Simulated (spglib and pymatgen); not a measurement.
Pb₂CCl₂O₃ structure problem

The cell below is in an arbitrary setting: basis, origin, orientation and order of atoms are not standard.

```xyz
32
Lattice="0.0000 8.2676 0.0000 0.0000 0.0000 9.0282 8.2676 8.2676 9.0282" Properties=species:S:1:pos:R:3 pbc="T T T"
C      5.5234    12.7065     6.4185
C      6.7344     8.5727    15.4468
C      1.3896     3.2279     6.4185
C      2.6006     7.3617     6.4185
Cl     1.1492     2.9875     1.9044
Cl     4.0620    10.0341     8.6295
Cl     8.1958    14.1679    17.6577
Cl     6.9749     8.8132    10.9327
Cl     4.0620    10.0341    13.2359
Cl     5.2830    12.9469    10.9327
Cl     2.8411     7.1213    10.9327
Cl     8.1958    14.1679    13.2359
O      0.9784     2.8167     5.2646
O      7.1457     8.9840    14.2929
O      6.4537    11.7763    15.4468
O      5.1122    13.1178    14.2929
O      7.1457     8.9840    16.6007
O      3.0119     6.9505     7.5724
O      1.6704     8.2920     6.4185
O      2.3199     4.1582     6.4185
O      0.9784     2.8167     7.5724
O      3.0119     6.9505     5.2646
O      5.1122    13.1178     7.5724
O      5.8042     7.6425     6.4185
Pb     6.8130    11.4169     8.7559
Pb     1.3111     8.6513     4.0812
Pb     6.8130    11.4169    13.1095
Pb     2.6792     4.5175     8.7559
Pb     5.4449     7.2832     8.7559
Pb     1.3111     8.6513     8.7559
Pb     5.4449     7.2832    13.1095
Pb     2.6792     4.5175     4.0812
```

What is the symmetry of this crystal? Give space group, standard cell and sites.

Tetragonal, point group 4/mmm, Pearson symbol tP32; the primitive cell holds 32 atoms. Sites, in one of the equivalent choices of origin:

Space group P4/mbm (No. 127); a = 8.268 Å, b = 8.268 Å, c = 9.028 Å, α = 90.00°, β = 90.00°, γ = 90.00°

```json
[
 {"atom": "Pb", "site": "8k", "symmetry": "..m", "x": "0.3327", "y": "0.1673", "z": "0.2589"},
 {"atom": "C", "site": "4g", "symmetry": "m.2m", "x": "0.1768", "y": "0.3232", "z": "0.0000"},
 {"atom": "Cl", "site": "4e", "symmetry": "4..", "x": "0.0000", "y": "0.0000", "z": "0.2449"},
 {"atom": "Cl", "site": "4h", "symmetry": "m.2m", "x": "0.1477", "y": "0.3523", "z": "0.5000"},
 {"atom": "O", "site": "4g", "symmetry": "m.2m", "x": "0.2893", "y": "0.2107", "z": "0.0000"},
 {"atom": "O", "site": "8k", "symmetry": "..m", "x": "0.1270", "y": "0.3730", "z": "0.1278"}
]
```

The structure is the DFT-relaxed one (GGA, GGA+U or r2SCAN) of Materials Project entry mp-504593. Analysis: spglib and pymatgen, 0.01 Å.
